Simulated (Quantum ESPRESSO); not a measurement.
Rb3YBr6: field gradients at the nuclei

```yaml
crystal:
  lattice:
    - [0.00000, 6.05595, 6.05595]
    - [6.05595, 0.00000, 6.05595]
    - [6.05595, 6.05595, 0.00000]
  atoms:
    - { symbol: Rb, position: [0.75000, 0.75000, 0.75000] }
    - { symbol: Rb, position: [0.25000, 0.25000, 0.25000] }
    - { symbol: Rb, position: [0.50000, 0.50000, 0.50000] }
    - { symbol: Y, position: [0.00000, 0.00000, 0.00000] }
    - { symbol: Br, position: [0.76930, 0.23070, 0.23070] }
    - { symbol: Br, position: [0.23070, 0.76930, 0.76930] }
    - { symbol: Br, position: [0.23070, 0.76930, 0.23070] }
    - { symbol: Br, position: [0.76930, 0.23070, 0.76930] }
    - { symbol: Br, position: [0.23070, 0.23070, 0.76930] }
    - { symbol: Br, position: [0.76930, 0.76930, 0.23070] }
```
The geometry is a computed Materials Project entry, not a measured one. It is Rb3YBr6 in Fm-3m; whether this form has been observed was not checked. Stability against distortions was not tested. The run has no spin polarisation.

Computed: field gradients by PBE PAW (JTH datasets; density from pw.x of a modified build of Quantum ESPRESSO, gradients reconstructed from it by a script), 20 Ha, k-mesh 3×3×3 through Γ.

| site | site symmetry | Vzz (a.u.) | η_Q | ∣C_Q∣ (MHz) |
|---|---|---|---|---|
| Rb1 (atoms 1, 2) | -43m | 0 | – | 0 (⁸⁵Rb) |
| Rb2 (atom 3) | m-3m | 0 | – | 0 (⁸⁵Rb) |
| Y (atom 4) | m-3m | 0 | – | – |
| Br (atoms 5, 6, 7, 8, 9, 10) | 4mm | 0.743 | 0.00 | 54.6 (⁷⁹Br) |

Quadrupole moments taken as inputs (sizes, barn, from the tables of PySCF and pymatgen): ⁸⁵Rb 0.276, ⁷⁹Br 0.313.

Convention: |Vzz| is the largest principal value, η_Q = (Vxx − Vyy)/Vzz, |C_Q| = |eQVzz/h|. Cores are frozen. Against all-electron runs on small test molecules, this scheme's |Vzz| missed by −5 % on Br.
